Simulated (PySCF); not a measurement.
Gas-phase reaction: 4 Si2H6 + N2H2 = 2 trisilylamine + 2 SiH4

Energies from PySCF, thermal terms from the rigid-rotor harmonic-oscillator model, ideal gas at 1 bar. † marks an energy on the PBE0/def2-TZVP geometry and frequencies; other levels use their own. 6-31G* has spherical d functions here. All species are closed-shell singlets. The harmonic model lacks anharmonicity and excited electronic states, which grow with temperature; levels with a mode under 35 cm⁻¹ are left out. Internal rotation in Si2H6, trisilylamine is treated as a harmonic vibration of one conformer, which makes the entropy rough.

ΔH° and ΔS° at 298 K: BLYP/def2-TZVP† -500 kJ, -172 J/K; HF/6-31G* -563 kJ, -180 J/K; HF/def2-TZVP† -622 kJ, -172 J/K.

With the heat capacities included, give log10 K (1 bar) at 600, 800, 1000, 1800, 2500 K from BLYP/def2-TZVP†, HF/6-31G*, HF/def2-TZVP†.


```tsv
T (K)	BLYP/def2-TZVP†	HF/6-31G*	HF/def2-TZVP†
600	34.4	39.5	45.1
800	23.6	27.2	31.6
1000	17.1	19.9	23.5
1800	5.7	7.1	9.3
2500	1.9	2.7	4.4
```
